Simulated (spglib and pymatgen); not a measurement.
# Cs2NaHoCl6 in Fm-3m

```cif
data_Cl24Cs8Ho4Na4
_chemical_formula_sum 'Cs8 Na4 Ho4 Cl24'
_space_group_name_H-M_alt 'Fm-3m'
_space_group_IT_number 225
_space_group_name_Hall '-F 4 2 3'
_cell_length_a 10.85625
_cell_length_b 10.85625
_cell_length_c 10.85625
_cell_angle_alpha 90.000
_cell_angle_beta 90.000
_cell_angle_gamma 90.000
loop_
_atom_site_label
_atom_site_type_symbol
_atom_site_symmetry_multiplicity
_atom_site_Wyckoff_symbol
_atom_site_fract_x
_atom_site_fract_y
_atom_site_fract_z
_atom_site_occupancy
Cs1 Cs 8 c 0.25000 0.25000 0.25000 1
Na1 Na 4 b 0.50000 0.50000 0.50000 1
Ho1 Ho 4 a 0.00000 0.00000 0.00000 1
Cl1 Cl 24 e 0.00000 0.00000 0.24229 1
```

Q: Do the factor-group analysis of the Γ-point phonons.

A: Point group m-3m, 10 atoms in the primitive cell, 30 modes. Γ = A1g + Eg + T1g + 2T2g + 5T1u + T2u. Acoustic: T1u. IR active: 4T1u. Raman active: A1g + Eg + 2T2g. Silent: T1g + T2u. (Labels as in phonopy's character tables, standard setting.)

Q: State what symmetry allows for the dielectric, piezoelectric and elastic tensors.

A: 
```
Property                                                                               Result
------------------------  -------------------------------------------------------------------
Point group                                                                              m-3m
Centre of inversion                                                                       yes
Chiral (Sohncke) group                                                                     no
Spontaneous polarisation                                                            forbidden
Dielectric tensor                                       1 independent; non-zero ε11, ε22, ε33
Piezoelectric tensor                                                                 all zero
Elastic tensor            3 independent; non-zero C11, C12, C13, C22, C23, C33, C44, C55, C66
```

(Cartesian frame: a along x, b in the xy plane; Voigt indices.)

Coordinates from mp-542951 of the Materials Project (computed, not measured). Worked out with spglib and pymatgen to 0.01 Å.
